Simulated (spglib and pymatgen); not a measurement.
Space group Cmcm (No. 63); a = 4.061 Å, b = 10.389 Å, c = 13.494 Å, α = β = γ = 90.00°

| atom | site | symmetry | x | y | z |
|---|---|---|---|---|---|
| Er | 8f | m.. | 0.0000 | 0.2079 | 0.6004 |
| Er | 4c | m2m | 0.0000 | 0.5065 | 0.2500 |
| Fe | 4b | 2/m.. | 0.0000 | 0.5000 | 0.0000 |
| Ge | 8f | m.. | 0.0000 | 0.0746 | 0.0920 |
| Ge | 4c | m2m | 0.0000 | 0.2273 | 0.2500 |

Problem. Do the factor-group analysis of the Γ-point phonons.

Solution. Point group mmm, 14 atoms in the primitive cell, 42 modes. Γ = 6Ag + 4B1g + 2B2g + 6B3g + 3Au + 8B1u + 8B2u + 5B3u. Acoustic: B1u + B2u + B3u. IR active: 7B1u + 7B2u + 4B3u. Raman active: 6Ag + 4B1g + 2B2g + 6B3g. Silent: 3Au. (Labels as in phonopy's character tables, standard setting.)

Problem. Which tensor components does the point group allow?

Solution. 
* **Point group**: mmm
* **Centre of inversion**: yes
* **Chiral (Sohncke) group**: no
* **Spontaneous polarisation**: forbidden
* **Dielectric tensor**: 3 independent; non-zero ε11, ε22, ε33
* **Piezoelectric tensor**: all zero
* **Elastic tensor**: 9 independent; non-zero C11, C12, C13, C22, C23, C33, C44, C55, C66

(Cartesian frame: a along x, b in the xy plane; Voigt indices.)

Coordinates from mp-1104653 of the Materials Project (computed, not measured). (spglib and pymatgen; tolerance 0.01 Å.)
